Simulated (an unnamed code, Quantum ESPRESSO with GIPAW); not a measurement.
## Solid-state NMR of CaH2F4 by GIPAW

The task is to compute the NMR parameters of CaH2F4 site by site.

Calculated with Quantum ESPRESSO with GIPAW 8.0dev (patched build); DFT, PBEsol, plane-wave PAW (pslibrary 1.0.0 recipes), scalar-relativistic, GIPAW; a patched development version of the program.

**1. Starting point**

Symmetry: Fddd, No. 70, orthorhombic system. Conventional cell: a = 5.555 Å, b = 10.077 Å, c = 10.532 Å, α = 90.00°, β = 90.00°, γ = 90.00°. Nearest to Ca lie 8 F at 2.34 to 2.36 Å. Nearest to F lie 1 H at 1.14 Å and 2 Ca at 2.34 to 2.36 Å. Nearest to H lie 2 F at 1.14 Å. Farther neighbours and most contacts between anions are not listed.

The cell is a computed entry of the Materials Project; it need not be the form that is stable at ambient conditions.

This structure had its atoms relaxed beforehand (DFT, PBEsol, plane-wave PAW (pslibrary 1.0.0 recipes), Quantum ESPRESSO with GIPAW), starting from the database entry, since shieldings follow bond lengths closely.

**2. The SCF step**

First the ground state. The response equations take the occupied wavefunctions as exact, so conv_thr is set much tighter than for an energy. No empty states are asked for: the response is solved without them. The mesh has a spacing of 0.36 Å⁻¹ at most, and the FFT grid is set by hand so that the symmetry maps it on itself, as gipaw.x requires. The PAW files were made with ld1.x from the pslibrary 1.0.0 recipes, with GIPAW reconstruction switched on (the recipe of F slightly mended, as the packaged one fails to give a sound file).

Contents of scf.in:

```
&control
  calculation = 'scf'
  prefix = 'x'
  outdir = './tmp/'
  pseudo_dir = './'
/
&system
  ibrav = 0
  nat = 14
  ntyp = 3
  ecutwfc = 55
  ecutrho = 330
  nbnd = 40
  nr1 = 96
  nr2 = 96
  nr3 = 96
/
&electrons
  conv_thr = 1.0d-10
  mixing_beta = 0.7
  electron_maxstep = 100
/
ATOMIC_SPECIES
  Ca 40.078 Ca.pbesol-spn-kjpaw_psl.1.0.0-gipaw.UPF
  F 18.998 F.pbesol-n-kjpaw_psl.1.0.0-gipaw.UPF
  H 1.008 H.pbesol-kjpaw_psl.1.0.0-gipaw.UPF
CELL_PARAMETERS angstrom
  0.00000000 5.03827376 5.26578595
  2.77774599 0.00000000 5.26578595
  2.77774599 5.03827376 0.00000000
ATOMIC_POSITIONS crystal
  Ca 0.75000000 0.75000000 0.75000000
  Ca 0.50000000 0.50000000 0.50000000
  F 0.78879716 0.97517559 0.35039906
  F 0.88562820 0.35039906 0.97517559
  F 0.35039906 0.88562820 0.78879716
  F 0.97517559 0.78879716 0.88562820
  F 0.46120284 0.27482441 0.89960094
  F 0.36437180 0.89960094 0.27482441
  F 0.89960094 0.36437180 0.46120284
  F 0.27482441 0.46120284 0.36437180
  H 0.11943118 0.11943118 0.88056882
  H 0.88056882 0.88056882 0.11943118
  H 0.13056882 0.13056882 0.36943118
  H 0.36943118 0.36943118 0.13056882
K_POINTS automatic
  4 4 4 0 0 0
```

Run with:

```
mpirun -np 4 pw.x -nk 4 -in scf.in > scf.out
```

What it wrote:

```text
using ibrav=0 with symmetry is DISCOURAGED, use correct ibrav instead

     bravais-lattice index     =            0
     lattice parameter (alat)  =      13.7720  a.u.
     unit-cell volume          =     994.6358 (a.u.)^3
     number of atoms/cell      =           14
     number of atomic types    =            3
     number of electrons       =        80.00
     number of Kohn-Sham states=           40
     kinetic-energy cutoff     =      55.0000  Ry
     charge density cutoff     =     330.0000  Ry
     scf convergence threshold =      1.0E-10
     mixing beta               =       0.7000
     number of iterations used =            8  plain     mixing
     Exchange-correlation= SLA-PW-PSX-PSC
                           (   1   4  10   8   0   0   0)
[...]
Ca               10.00    40.07800     Ca( 1.00)
     F                 7.00    18.99800     F ( 1.00)
     H                 1.00     1.00800     H ( 1.00)

      8 Sym. Ops., with inversion, found ( 4 have fractional translation)
[...]
number of k points=    18
[...]
Dense  grid:   100705 G-vectors     FFT dimensions: (  96,  96,  96)

     Smooth grid:    54799 G-vectors     FFT dimensions: (  72,  60,  60)

     Check: negative core charge=   -0.000003

     Initial potential from superposition of free atoms

     starting charge      79.9908, renormalised to      80.0000
     Starting wfcs are   52 randomized atomic wfcs

     Self-consistent Calculation

     iteration #  1     ecut=    55.00 Ry     beta= 0.70
     Davidson diagonalization with overlap
     ethr =  1.00E-02,  avg # of iterations =  2.0

     total energy              =    -739.10197541 Ry
     estimated scf accuracy    <       1.16445448 Ry

     iteration #  2     ecut=    55.00 Ry     beta= 0.70
     Davidson diagonalization with overlap
     ethr =  1.46E-03,  avg # of iterations =  4.0

     total energy              =    -739.61844773 Ry
     estimated scf accuracy    <       0.92509656 Ry

     iteration #  3     ecut=    55.00 Ry     beta= 0.70
     Davidson diagonalization with overlap
     ethr =  1.16E-03,  avg # of iterations =  2.0

     total energy              =    -739.75570934 Ry
     estimated scf accuracy    <       0.03043483 Ry

[...]
total energy              =    -739.79366746 Ry
[...]
iteration # 14     ecut=    55.00 Ry     beta= 0.70
     Davidson diagonalization with overlap
     ethr =  7.17E-12,  avg # of iterations =  2.0

     total energy              =    -739.79366746 Ry
     estimated scf accuracy    <          6.9E-10 Ry

     iteration # 15     ecut=    55.00 Ry     beta= 0.70
     Davidson diagonalization with overlap
     ethr =  8.60E-13,  avg # of iterations =  4.7

     End of self-consistent calculation
     [one-electron energies left out]

!    total energy              =    -739.79366746 Ry
     total all-electron energy =     -4317.831312 Ry
     estimated scf accuracy    <          7.0E-11 Ry

     The total energy is the sum of the following terms:
     one-electron contribution =    -254.43459220 Ry
     hartree contribution      =     169.05438614 Ry
     xc contribution           =    -102.73388678 Ry
     ewald contribution        =    -349.14933729 Ry
     one-center paw contrib.   =    -202.53023733 Ry

     convergence has been achieved in  15 iterations
[...]
JOB DONE.
```

Wall time 97 s (4 MPI ranks of Arm Neoverse V1, shared host); peak memory 1.1 GiB.

It converged in 15 cycles to an estimated accuracy of 7e-11 Ry, on 18 irreducible k-points.

**3. Magnetic response**

A uniform field breaks periodicity, so gipaw.x applies it as a wave of small q and takes the limit. It solves for the first-order states, builds the induced current and gets the field at each nucleus by Biot–Savart; the PAW spheres add what the smooth waves miss near the nuclei. pawproj makes the reconstruction use the PAW data sets' own projectors.

Contents of nmr.in:

```
&inputgipaw
  job = 'nmr'
  prefix = 'x'
  tmp_dir = './tmp/'
  restart_mode = 'from_scratch'
  verbosity = 'low'
  q_gipaw = 0.01
  spline_ps = .true.
  conv_threshold = 1.0d-11
  use_nmr_macroscopic_shape = .false.
  pawproj(1) = .true.
  pawproj(2) = .true.
  pawproj(3) = .true.
/
```

Run with:

```
mpirun -np 4 gipaw.x -in nmr.in > nmr.out
```

What it wrote:

```text
[banner, memory and clock lines left out]
[a note of our patched build left out]

     Parallelizing q-star over 1 images

     IMPORTANT: XC functional enforced from input :
     Exchange-correlation= PBESOL
                           (   1   4  10   8   0   0   0)
     Any further DFT definition will be discarded
     Please, verify this is what you really want

     Check: negative core charge=   -0.000003
[...]
projs nearly linearly dependent: l=0  n1,n2= 1, 2  s=  0.99168239
[...]
projs nearly linearly dependent: l=0  n1,n2= 1, 2  s=  0.99970544
[...]
alpha_pv=     71.1523 eV

     spline_ps is .false., expect some extrapolation errors

     q-space interpolation up to    66.00 Rydberg

     GIPAW job: nmr
     NMR macroscopic correction: no
[...]
Computing the magnetic susceptibility     isolve=0    ethr=  0.1000E-10
     Starting from scratch
     k-point #    1 of    18      pool #  1    cpu time:       1.3
[...]
End of magnetic susceptibility calculation

     f-sum rule (1st term):
           -70.1858          0.0000          0.0000
            -0.0000        -70.1370          0.0000
             0.0000          0.0000        -70.0725

     f-sum rule (2nd term):
            -3.4310          0.0000         -0.0000
             0.0000         -3.4800          0.0000
             0.0000         -0.0000         -3.5449

     f-sum rule (should be   -73.5981):
           -73.6168          0.0000          0.0000
            -0.0000        -73.6171          0.0000
             0.0000          0.0000        -73.6173

[... susceptibilities left out ...]
     Contributions to the NMR chemical shifts: -------------------------------

     Macroscopic shape contribution in ppm:                    0.00
             0.0000          0.0000          0.0000
             0.0000          0.0000          0.0000
             0.0000          0.0000          0.0000

     Core contribution in ppm:

     Atom  1  Ca  pos: (  0.571722  1.036988  1.083815)  core sigma:        1264.01
     Atom  2  Ca  pos: (  0.381148  0.691325  0.722543)  core sigma:        1264.01
     Atom  3  F   pos: (  0.505240  0.787555  1.274547)  core sigma:         305.83
     Atom  4  F   pos: (  0.505240  1.286421  0.893083)  core sigma:         305.83
     Atom  5  F   pos: (  0.638203  0.787555  0.893083)  core sigma:         305.83
     Atom  6  F   pos: (  0.638203  1.286421  1.274547)  core sigma:         305.83
     Atom  7  F   pos: (  0.447630  0.940758  0.531812)  core sigma:         305.83
     Atom  8  F   pos: (  0.447630  0.441893  0.913275)  core sigma:         305.83
     Atom  9  F   pos: (  0.314666  0.940758  0.913275)  core sigma:         305.83
     Atom 10  F   pos: (  0.314666  0.441893  0.531812)  core sigma:         305.83
     Atom 11  H   pos: (  0.381148  0.691325  0.172588)  core sigma:           0.00
     Atom 12  H   pos: (  0.381148  0.691325  1.272499)  core sigma:           0.00
     Atom 13  H   pos: (  0.190574  0.345663  0.188683)  core sigma:           0.00
     Atom 14  H   pos: (  0.190574  0.345663  0.533860)  core sigma:           0.00

     Bare contribution in ppm:

     Atom  1  Ca  pos: (  0.571722  1.036988  1.083815)  bare sigma:         110.09
[...]
Atom  2  Ca  pos: (  0.381148  0.691325  0.722543)  bare sigma:         110.09
[...]
Atom  3  F   pos: (  0.505240  0.787555  1.274547)  bare sigma:          85.97
[...]
Atom  4  F   pos: (  0.505240  1.286421  0.893083)  bare sigma:          85.97
[...]
Atom  5  F   pos: (  0.638203  0.787555  0.893083)  bare sigma:          85.97
[...]
Atom  6  F   pos: (  0.638203  1.286421  1.274547)  bare sigma:          85.97
[...]
Atom  7  F   pos: (  0.447630  0.940758  0.531812)  bare sigma:          85.97
[...]
Atom  8  F   pos: (  0.447630  0.441893  0.913275)  bare sigma:          85.97
[...]
Atom  9  F   pos: (  0.314666  0.940758  0.913275)  bare sigma:          85.97
[...]
Atom 10  F   pos: (  0.314666  0.441893  0.531812)  bare sigma:          85.97
[...]
Atom 11  H   pos: (  0.381148  0.691325  0.172588)  bare sigma:           4.55
[...]
Atom 12  H   pos: (  0.381148  0.691325  1.272499)  bare sigma:           4.55
[...]
Atom 13  H   pos: (  0.190574  0.345663  0.188683)  bare sigma:           4.55
[...]
Atom 14  H   pos: (  0.190574  0.345663  0.533860)  bare sigma:           4.55
[...]
Diamagnetic contribution in ppm:

     Atom  1  Ca  pos: (  0.571722  1.036988  1.083815)  dia sigma:          -3.48
[...]
Atom  2  Ca  pos: (  0.381148  0.691325  0.722543)  dia sigma:          -3.48
[...]
Atom  3  F   pos: (  0.505240  0.787555  1.274547)  dia sigma:          43.35
[...]
Atom  4  F   pos: (  0.505240  1.286421  0.893083)  dia sigma:          43.35
[...]
Atom  5  F   pos: (  0.638203  0.787555  0.893083)  dia sigma:          43.35
[...]
Atom  7  F   pos: (  0.447630  0.940758  0.531812)  para sigma:         140.86
[...]
Atom  8  F   pos: (  0.447630  0.441893  0.913275)  para sigma:         140.86
[...]
Atom  9  F   pos: (  0.314666  0.940758  0.913275)  para sigma:         140.86
[...]
Atom 10  F   pos: (  0.314666  0.441893  0.531812)  para sigma:         140.86
[...]
Atom 11  H   pos: (  0.381148  0.691325  0.172588)  para sigma:           0.00
[...]
Atom 12  H   pos: (  0.381148  0.691325  1.272499)  para sigma:           0.00
[...]
Atom 13  H   pos: (  0.190574  0.345663  0.188683)  para sigma:           0.00
[...]
Atom 14  H   pos: (  0.190574  0.345663  0.533860)  para sigma:           0.00
[...]
Paramagnetic US occ-occ contribution in ppm:

     Atom  1  Ca  pos: (  0.571722  1.036988  1.083815)  para_oo sigma:          -3.01
[...]
Atom  2  Ca  pos: (  0.381148  0.691325  0.722543)  para_oo sigma:          -3.01
[...]
Atom  3  F   pos: (  0.505240  0.787555  1.274547)  para_oo sigma:          -0.26
[...]
Atom  4  F   pos: (  0.505240  1.286421  0.893083)  para_oo sigma:          -0.26
[...]
Atom  5  F   pos: (  0.638203  0.787555  0.893083)  para_oo sigma:          -0.26
[...]
Atom  6  F   pos: (  0.638203  1.286421  1.274547)  para_oo sigma:          -0.26
[...]
Atom  7  F   pos: (  0.447630  0.940758  0.531812)  para_oo sigma:          -0.26
[...]
Atom  8  F   pos: (  0.447630  0.441893  0.913275)  para_oo sigma:          -0.26
[...]
Atom  9  F   pos: (  0.314666  0.940758  0.913275)  para_oo sigma:          -0.26
[...]
Atom 10  F   pos: (  0.314666  0.441893  0.531812)  para_oo sigma:          -0.26
[...]
Atom 11  H   pos: (  0.381148  0.691325  0.172588)  para_oo sigma:           0.00
[...]
Atom 12  H   pos: (  0.381148  0.691325  1.272499)  para_oo sigma:           0.00
[...]
Atom 13  H   pos: (  0.190574  0.345663  0.188683)  para_oo sigma:           0.00
[...]
Atom 14  H   pos: (  0.190574  0.345663  0.533860)  para_oo sigma:           0.00
[...]
Paramagnetic US L_R Q_R contribution in ppm:

     Atom  1  Ca  pos: (  0.571722  1.036988  1.083815)  para_lq sigma:         265.45
[...]
Atom  2  Ca  pos: (  0.381148  0.691325  0.722543)  para_lq sigma:         265.45
[...]
Atom  3  F   pos: (  0.505240  0.787555  1.274547)  para_lq sigma:        -305.32
[...]
Atom  4  F   pos: (  0.505240  1.286421  0.893083)  para_lq sigma:        -305.32
[...]
Atom  5  F   pos: (  0.638203  0.787555  0.893083)  para_lq sigma:        -305.32
[...]
Atom  6  F   pos: (  0.638203  1.286421  1.274547)  para_lq sigma:        -305.32
[...]
Atom  7  F   pos: (  0.447630  0.940758  0.531812)  para_lq sigma:        -305.32
[...]
Atom  8  F   pos: (  0.447630  0.441893  0.913275)  para_lq sigma:        -305.32
[...]
Atom  9  F   pos: (  0.314666  0.940758  0.913275)  para_lq sigma:        -305.32
[...]
Atom 10  F   pos: (  0.314666  0.441893  0.531812)  para_lq sigma:        -305.32
[...]
Atom 11  H   pos: (  0.381148  0.691325  0.172588)  para_lq sigma:           0.00
[...]
Atom 12  H   pos: (  0.381148  0.691325  1.272499)  para_lq sigma:           0.00
[...]
Atom 13  H   pos: (  0.190574  0.345663  0.188683)  para_lq sigma:           0.00
[...]
Atom 14  H   pos: (  0.190574  0.345663  0.533860)  para_lq sigma:           0.00
[...]
Total NMR chemical shifts in ppm: ---------------------------------------
     (adopting the Simpson convention for anisotropy and asymmetry)-----------

     Atom  1  Ca  pos: (  0.571722  1.036988  1.083815)  Total sigma:        1139.18
          1136.8494          0.0000          0.0000
             0.0000       1142.9688         -0.0000
             0.0000         -0.0000       1137.7282

     Ca      1    anisotropy:      5.68    eta:    0.2321
[...]
Atom  2  Ca  pos: (  0.381148  0.691325  0.722543)  Total sigma:        1139.18
[... its tensor is left out ...]
     Atom  3  F   pos: (  0.505240  0.787555  1.274547)  Total sigma:         270.43
           290.7896         34.4041          9.9472
            34.8507        274.7480        -23.2080
             7.8485        -24.3912        245.7401

     F       3    anisotropy:     73.24    eta:    0.9847
[...]
Atom  4  F   pos: (  0.505240  1.286421  0.893083)  Total sigma:         270.43
[... its tensor is left out ...]
     Atom  5  F   pos: (  0.638203  0.787555  0.893083)  Total sigma:         270.43
[... its tensor is left out ...]
     Atom  6  F   pos: (  0.638203  1.286421  1.274547)  Total sigma:         270.43
[... its tensor is left out ...]
     Atom  7  F   pos: (  0.447630  0.940758  0.531812)  Total sigma:         270.43
[... its tensor is left out ...]
     Atom  8  F   pos: (  0.447630  0.441893  0.913275)  Total sigma:         270.43
[... its tensor is left out ...]
     Atom  9  F   pos: (  0.314666  0.940758  0.913275)  Total sigma:         270.43
[... its tensor is left out ...]
     Atom 10  F   pos: (  0.314666  0.441893  0.531812)  Total sigma:         270.43
[... its tensor is left out ...]
     Atom 11  H   pos: (  0.381148  0.691325  0.172588)  Total sigma:           5.25
            18.3980        -21.2107          0.0000
           -21.3842          6.6618          0.0000
            -0.0000         -0.0000         -9.3144

     H      11    anisotropy:     44.06    eta:    0.0084
[...]
Atom 12  H   pos: (  0.381148  0.691325  1.272499)  Total sigma:           5.25
[... its tensor is left out ...]
     Atom 13  H   pos: (  0.190574  0.345663  0.188683)  Total sigma:           5.25
[... its tensor is left out ...]
     Atom 14  H   pos: (  0.190574  0.345663  0.533860)  Total sigma:           5.25
[... its tensor is left out ...]
```

The job ended after 19 min (4 MPI ranks; peak memory 0.95 GiB).

The f-sum rule is met to 0.019 of 73.6 (0.03 %). Converged shieldings require that this miss be small, but a small miss does not prove them.

From the symmetric part of each tensor, with principal values σ11 ≤ σ22 ≤ σ33: σ_iso is their mean, the span is σ33 − σ11 and the skew 3(σ_iso − σ22)/span. (gipaw.x prints an anisotropy in another convention.)

| site | atom no. | atoms in cell | σ_iso (ppm) | span (ppm) | skew |
| --- | --- | --- | --- | --- | --- |
| Ca | 1 | 2 | 1139 | 6 | 0.71 |
| F | 3 | 8 | 270.4 | 97.3 | 0.01 |
| H | 11 | 4 | 5.25 | 44.18 | 0.99 |

The macroscopic shape term is switched off. For a spherical sample the valence susceptibility of this run would add about 8 ppm to every site, a rough estimate, since the susceptibility converges slowly and lacks part of the PAW terms. Differences within the crystal don't depend on it, but shieldings of different compounds can't be compared to better than a few ppm without it.

In this run the largest span is that of F (site symmetry 1), with principal values 222.0, 270.1 and 319.3 ppm.

[end of part 1 of 2]

[Banner, clock, file and message-heading lines were taken out of the pw.x and gipaw.x logs.]

[Logs are printed without paths, hosts, clocks, repeated set-up lines and the standing remarks that a program may print on its own settings, such as how far it seeks lower states.]

[Hosts, paths, dates, database ids (printed as entryN), source tags and the programs' standing remarks are cut or masked in the printed files.]

[Where no reference line passes its bar on scatter, no shift is given, so a measured shift of this compound may stand uncompared.]
